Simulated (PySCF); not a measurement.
Dipole moment (D) of eight silicon and germanium compounds: PBE beside HF, computed with PySCF for isolated molecules in the bases named; differences from unrounded values. The eight are the first of their class met in an unordered collection, after screening for sound electronic states; none was chosen by its value, except that the dipole had to exceed 0.05 D. Each molecule has one DFT geometry for both levels.

| molecule | basis | HF |
|---|---|---|
| CH10O2Si3, SMILES [SiH3][Si@@H](O)[Si@@H](C)O | def2-TZVP | 0.89 |
| C2H7NSi2, SMILES N[Si@@H]1C=C[SiH2]1 | def2-TZVP | 1.51 |
| C4H11NSi, SMILES C/C(=C/[SiH3])CN | def2-TZVP | 3.54 |
| C₃H₆FNSi, SMILES F[C@@H]1CN=C1[SiH3] | def2-TZVP | 1.23 |
| Se(Cl)(GeH3) (ClGeH3Se), SMILES Cl[Se][GeH3] | def2-TZVPD | 2.53 |
| C2H9NSi3, SMILES [SiH2]1[SiH2]CC(=N1)[SiH3] | def2-TZVP | 1.98 |
| Ge(H)2(Me)(vinyl) (C3H8Ge), SMILES C=[CH][GeH2][CH3] | def2-TZVP | 0.69 |
| C3H6O2Si, SMILES C[C@H]1O[SiH2]C1=O | def2-TZVP | 1.50 |

Question: Estimate the PBE values and say how PBE differs from HF over the set. (An estimate is asked for; the answer gives what the named calculation found.)

Answer: 
```json
[
 {"molecule": "CH10O2Si3, SMILES [SiH3][Si@@H](O)[Si@@H](C)O", "PBE": "0.86", "difference": "-0.03"},
 {"molecule": "C2H7NSi2, SMILES N[Si@@H]1C=C[SiH2]1", "PBE": "1.68", "difference": "0.16"},
 {"molecule": "C4H11NSi, SMILES C/C(=C/[SiH3])CN", "PBE": "3.52", "difference": "-0.02"},
 {"molecule": "C₃H₆FNSi, SMILES F[C@@H]1CN=C1[SiH3]", "PBE": "1.11", "difference": "-0.13"},
 {"molecule": "Se(Cl)(GeH3) (ClGeH3Se), SMILES Cl[Se][GeH3]", "PBE": "2.04", "difference": "-0.49"},
 {"molecule": "C2H9NSi3, SMILES [SiH2]1[SiH2]CC(=N1)[SiH3]", "PBE": "1.53", "difference": "-0.44"},
 {"molecule": "Ge(H)2(Me)(vinyl) (C3H8Ge), SMILES C=[CH][GeH2][CH3]", "PBE": "0.64", "difference": "-0.05"},
 {"molecule": "C3H6O2Si, SMILES C[C@H]1O[SiH2]C1=O", "PBE": "0.93", "difference": "-0.57"}
]
```
PBE lies below HF in 7 and above it in 1 of the eight; the mean signed difference is -0.20 and the largest -0.57 D.
